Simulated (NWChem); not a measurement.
[CH3][Ta](=[O])([F])[F] (CH$_{3}$F$_{2}$OTa), optimised at PBE0/def2-SVP with NWChem:

```
Property                     Value
---------------------------  -----
highest occupied level (eV)  -9.25
orbital gap (eV)              7.54
dipole (D)                    2.60
```

One or both are not confirmed as a minimum by frequencies. def2 effective core potentials on Ta; no spin-orbit coupling.

One O atom is replaced by S, giving [CH3][Ta]([F])([F])=[S] (CH3F2STa), optimised at the same level. How do these values move?


| quantity | new value | change |
|---|---|---|
| highest occupied level (eV) | -7.94 | +1.31 |
| orbital gap (eV) | 5.86 | -1.68 |
| dipole (D) | 2.67 | +0.07 |
